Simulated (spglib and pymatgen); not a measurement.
```
CELL_PARAMETERS angstrom
      5.08880    -2.95586     0.00000
      5.08880     2.95586     0.00000
     -3.45575     0.00000     4.91258
ATOMIC_POSITIONS crystal
  Y  0.00000 0.00000 0.00000
  Sb 0.50000 0.50000 0.50000
  Pb 0.24598 0.24598 0.72718
  Pb 0.75402 0.75402 0.27282
  O  0.69398 0.21336 0.68506
  O  0.30602 0.78664 0.31494
  O  0.78664 0.30602 0.31494
  O  0.21336 0.69398 0.68506
  O  0.73393 0.73393 0.80894
  O  0.26607 0.26607 0.19106
```

Q: Compute the reciprocal basis b1, b2, b3 (a_i·b_j = 2π δ_ij).

A: rows in 1/Å:
```
 0.6174  -1.0628   0.4343
 0.6174   1.0628   0.4343
 0.0000   0.0000   1.2790
```

Zone volume 1.678 Å⁻³.

Q: Reduce the Γ-centred 6×6×6 Monkhorst–Pack mesh by symmetry and time reversal: how many points are left?

A: 68 of 216.

Coordinates from mp-1078392 of the Materials Project (computed, not measured). Worked out with spglib and pymatgen to 0.01 Å.
